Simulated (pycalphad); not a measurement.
An equivalent pycalphad script:

```python
from pycalphad import Database, equilibrium, calculate, variables as v
import numpy as np
db = Database('COST507.tdb')
comps = ['W', 'AL', 'VA']
phases = ['AL12W', 'AL2W', 'AL4W', 'AL5W', 'AL77W23', 'AL7W3', 'BCC_A2', 'FCC_A1', 'LIQUID']
eq = equilibrium(db, comps, phases, {v.X('AL'): 0.156, v.T: np.arange(3050, 499, -50), v.P: 101325, v.N: 1}, output=['HM', 'SM'])
```

CALPHAD calculation (pycalphad, COST 507 light-alloy database (1999)), 1 atm. No gas phase is included, though pure Al would boil below 3050 K. The data set is of 1999 and partly superseded. Amounts are mole fractions of atoms. Kinetics are ignored, which matters at the lower temperatures.

Results at three of the temperatures:

```
T = 1600.00 K, P = 101325 Pa, N = 1 mol of atoms
G = -90105 J/mol, H = 34898 J/mol, S = 78.13 J/(mol K)  (SER reference)
chemical potentials (J/mol): W -89271, Al -94617
phase             fraction       x(W)      x(Al)
BCC_A2              0.9956     0.8464     0.1536
AL7W3               0.0044     0.3000     0.7000
```

```
T = 1550.00 K, P = 101325 Pa, N = 1 mol of atoms
G = -86224 J/mol, H = 33366 J/mol, S = 77.15 J/(mol K)  (SER reference)
chemical potentials (J/mol): W -85417, Al -90587
phase             fraction       x(W)      x(Al)
BCC_A2              0.9999     0.8441     0.1559
AL4W                0.0001     0.2000     0.8000
```

```
T = 850.00 K, P = 101325 Pa, N = 1 mol of atoms
G = -37932 J/mol, H = 12506 J/mol, S = 59.34 J/(mol K)  (SER reference)
chemical potentials (J/mol): W -36591, Al -45188
phase             fraction       x(W)      x(Al)
BCC_A2              0.8709     0.9395     0.0605
AL4W                0.1291     0.2000     0.8000
```

Changes of the phase set, refined by bisection:

```
T (K)      phases above    phases below
------  ---------------  --------------
1925.6  BCC_A2 + LIQUID   AL2W + BCC_A2
1602.6    AL2W + BCC_A2  AL7W3 + BCC_A2
1591.1   AL7W3 + BCC_A2          BCC_A2
1550.3           BCC_A2   AL4W + BCC_A2
```

Database names, with the compositions (at.%) that they take in these runs: AL2W: Al 67 W 33; AL7W3: Al 70 W 30; AL4W: Al 80 W 20. BCC_A2 is bcc.
